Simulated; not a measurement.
Bond stretch in AlH (anion, charge -1), lowest doublet found (which spin is the ground state isn't settled by this scan).

Method: the program with FIC NEVPT4(SD) on CASSCF(5,5)/aug-cc-pVTZ, frozen core.

The batch members p0 to p21 hold the bond at 1.10, 1.19, 1.27, 1.31, 1.38, 1.44, 1.48, 1.53, 1.58, 1.66, 1.71, 1.80, 1.91, 2.04, 2.21, 2.41, 2.67, 2.99, 3.38, 3.82, 4.38, 5.18 Å.

Input:

Input for the program:
```yaml
# input.yaml
basis:
  gaussian: { orbitals: aug-cc-pvtz }
correlation:
  method: fic_nevpt4_sd
  electrons: outside_noble_gas
  active_space:
    shells:
      - { l: s, shell: 3, species: Al }
      - { l: p, shell: 3, species: Al }
      - { l: s, shell: 1, species: H }
    window: { electrons: 5, orbitals: 5 }
scf:
  omitted_lower_state_checks: [cluster_reference, increment]
batch:
  members: [p0.yaml, p1.yaml, p2.yaml, p3.yaml, p4.yaml, p5.yaml, p6.yaml, p7.yaml, p8.yaml, p9.yaml, p10.yaml, p11.yaml, p12.yaml, p13.yaml, p14.yaml, p15.yaml, p16.yaml, p17.yaml, p18.yaml, p19.yaml, p20.yaml, p21.yaml]

# p11.yaml, one of the 22 members of this batch
crystal:
  periodic: [false, false, false]
  atoms:
    - { symbol: Al, position_ang: [0.0, 0.0, 0.0] }
    - { symbol: H, position_ang: [0.0, 0.0, 1.8] }
total_charge: -1
magnetization:
  spin_polarized: false
  initial_magnetization: 1
```

Lines of the output on each member:

```
Member 5: Total energy: -6599.66842792 eV, -242.5333413102 hartree
Member 5: Checks for a lower state left out: starts, cluster_reference, orbital_swaps, neighbouring_geometries, increment
Member 7: Total energy: -6599.91416194 eV, -242.5423718689 hartree
Member 7: Checks for a lower state left out: starts, cluster_reference, orbital_swaps, neighbouring_geometries, increment
Member 6: Total energy: -6599.79679898 eV, -242.5380588595 hartree
Member 6: Checks for a lower state left out: starts, cluster_reference, orbital_swaps, neighbouring_geometries, increment
Member 1: Total energy: -6597.73598796 eV, -242.4623254515 hartree
Member 1: Checks for a lower state left out: starts, cluster_reference, orbital_swaps, neighbouring_geometries, increment
Member 4: Total energy: -6599.40539931 eV, -242.5236751869 hartree
Member 4: Checks for a lower state left out: starts, cluster_reference, orbital_swaps, neighbouring_geometries, increment
Member 2: Total energy: -6598.63052721 eV, -242.4951991624 hartree
Member 2: Checks for a lower state left out: starts, cluster_reference, orbital_swaps, neighbouring_geometries, increment
Member 3: Total energy: -6598.96403185 eV, -242.5074552322 hartree
Member 3: Checks for a lower state left out: starts, cluster_reference, orbital_swaps, neighbouring_geometries, increment
Member 0: Total energy: -6596.25134957 eV, -242.4077659970 hartree
Member 0: Checks for a lower state left out: starts, cluster_reference, orbital_swaps, neighbouring_geometries, increment
Member 8: Total energy: -6599.99196246 eV, -242.5452309853 hartree
Member 8: Checks for a lower state left out: starts, cluster_reference, orbital_swaps, neighbouring_geometries, increment
Member 10: Total energy: -6600.05873765 eV, -242.5476849280 hartree
Member 10: Checks for a lower state left out: starts, cluster_reference, orbital_swaps, neighbouring_geometries, increment
Member 9: Total energy: -6600.05219435 eV, -242.5474444664 hartree
Member 9: Checks for a lower state left out: starts, cluster_reference, orbital_swaps, neighbouring_geometries, increment
Member 11: Total energy: -6600.02687256 eV, -242.5465139076 hartree
Member 11: Checks for a lower state left out: starts, cluster_reference, orbital_swaps, neighbouring_geometries, increment
Member 13: Total energy: -6599.78704604 eV, -242.5377004457 hartree
Member 13: Checks for a lower state left out: starts, cluster_reference, orbital_swaps, neighbouring_geometries, increment
Member 14: Total energy: -6599.56430610 eV, -242.5295149039 hartree
Member 14: Checks for a lower state left out: starts, cluster_reference, orbital_swaps, neighbouring_geometries, increment
Member 12: Total energy: -6599.93604272 eV, -242.5431759726 hartree
Member 12: Checks for a lower state left out: starts, cluster_reference, orbital_swaps, neighbouring_geometries, increment
Member 16: Total energy: -6598.98743706 eV, -242.5083153576 hartree
Member 16: Checks for a lower state left out: starts, cluster_reference, orbital_swaps, neighbouring_geometries, increment
Member 17: Total energy: -6598.66579461 eV, -242.4964952154 hartree
Member 17: Checks for a lower state left out: starts, cluster_reference, orbital_swaps, increment
Member 15: Total energy: -6599.30028535 eV, -242.5198123200 hartree
Member 15: Checks for a lower state left out: starts, cluster_reference, orbital_swaps, neighbouring_geometries, increment
Member 19: Total energy: -6598.11185852 eV, -242.4761384398 hartree
Member 19: Checks for a lower state left out: starts, cluster_reference, orbital_swaps, increment
Member 20: Total energy: -6597.76548290 eV, -242.4634093705 hartree
Member 20: Checks for a lower state left out: starts, cluster_reference, orbital_swaps, increment
Member 21: Total energy: -6597.61574995 eV, -242.4579067860 hartree
Member 21: Checks for a lower state left out: starts, cluster_reference, orbital_swaps, increment
Member 18: Total energy: -6598.36197435 eV, -242.4853300269 hartree
Member 18: Checks for a lower state left out: starts, cluster_reference, orbital_swaps, increment
```

The natural occupations jump between 3.82 and 4.38 Å in the active space behind NEVPT4(SD). Where the anion isn't bound against loss of the electron, the finite basis alone holds it.
